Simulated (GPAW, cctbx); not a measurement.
# By hand: from a DFT structure factor to an extinction distance in Sc3SnC

Sc3SnC, Pm-3m (no. 221), a = 4.5292 Å, b = 4.5292 Å, c = 4.5292 Å, α = 90.00°, β = 90.00°, γ = 90.00°.

| atom | mult. | x | y | z |
| --- | --- | --- | --- | --- |
| Sn1 | 1 | 0 | 0 | 0 |
| Sc1 | 3 | 0 | 1/2 | 1/2 |
| C1 | 1 | 1/2 | 1/2 | 1/2 |

The structure was built from the perovskite structure type, with a starting volume within about 10 % of a database entry's, and then relaxed; it need not be the stable form.

A DFT run (GPAW, PBE, 550 eV, 5×5×5 k-points, Fermi–Dirac width 0.1 eV) gives the static X-ray structure factor of 011 as 31.181 e for the conventional cell; superposed free atoms give 30.716 e. **Problem.** Find the Fourier component V of the crystal potential and the two-beam extinction distance at 200 kV in both cases, then the holographic phase shift per nanometre.

## Step 1: Geometry

The cell volume is Ω = 92.91 Å³ and d(011) = 3.2026 Å, so g = 1/d = 0.3122 Å⁻¹.

## Step 2: The nuclei

Electrons feel nuclei as well as electrons, so the nuclear charges are summed with the same phases.

Phase sums Σ exp(2πi h·x), turned so that the total is real and positive: Sn +1.000, Sc -1.000, C +1.000. Then F_Z = 50 × (+1.000) + 21 × (-1.000) + 6 × (+1.000) = 35.00 e. The electron term has the same sign for this reflection.

## Step 3: Mott–Bethe

Poisson's equation, term by term, gives V = (e/4πε₀)(F_Z − F)/(πΩg²), with e/4πε₀ = 14.3996 V Å.

The prefactor is 14.3996 × 3.2026²/(π × 92.91) = 0.50600 V per electron. Free atoms: (35.00 − 30.716) × 0.50600 = 2.168 V. Crystal: (35.00 − 31.181) × 0.50600 = 1.932 V. F changes by +1.51 % and V by -10.9 %: the same 0.46 e is measured against F_Z − F = 4.3 e in place of F = 30.7 e.

## Step 4: Extinction distance

In the two-beam case ξ = 1/(λU) with U = 2γm₀eV/h², that is ξ = 150.41 V Å²/(γλV).

At 200 kV, λ = 0.02508 Å and γ = 1.3914. Free atoms: ξ = 1988 Å. Crystal: ξ = 2231 Å. The thickness fringes go as sin²(πt/ξ), so the two patterns slip by a quarter of a period when t|1/ξ₁ − 1/ξ₀| = 1/4, at t ≈ 458 nm. Thermal motion, absorption and many-beam coupling, left out here, change a real pattern.

## Step 5: Phase shift

A slab run (normal [001], unrelaxed) gives a mean inner potential of 16.52 V; free atoms give 20.57 V. The phase shift is φ = C_E V₀ t, with C_E = (2π/λE)(E + m₀c²)/(E + 2m₀c²).

C_E = 7.288 × 10⁻³ rad/(V nm). The shift is 0.1204 rad/nm in the crystal and 0.1499 rad/nm for free atoms. A sample 50 nm thick gives φ = 6.02 rad; read with the free-atom value it would seem 40.2 nm thick.

## Step 6: Answer

V(011) is 1.93 V against 2.17 V, and ξ is 2231 against 1988 Å. The phase shift is 0.120 rad/nm, and free atoms would misjudge a thickness by -20 %. Limits: static atoms, two beams.

Measured cost of this study's runs, whether or not they are used above (Sc3SnC), on shared hosts:

| program | run | level | atoms | k-mesh | cutoff | hardware | wall time |
| --- | --- | --- | --- | --- | --- | --- | --- |
| GPAW | relaxation | PBE | 5 | 4×4×4 | 670 eV | 4 MPI ranks of Intel Xeon at 2.60GHz (Ice Lake) | 38 s |
| GPAW | SCF and density | PBE | 5 | 5×5×5 | 550 eV | 4 MPI ranks of Intel Xeon at 2.60GHz (Ice Lake) | 12 s |
| cctbx | structure factors | – | – | – | – | 1 thread of Intel Xeon at 2.60GHz (Ice Lake) | 0.29 s |
| GPAW | slab of the crystal | PBE | – | 4×4×1 | 550 eV | 4 MPI ranks of Intel Xeon at 2.60GHz (Ice Lake) | 93 s |

Each time is that of one step. Some steps read the files of earlier runs, which need not all be listed here.
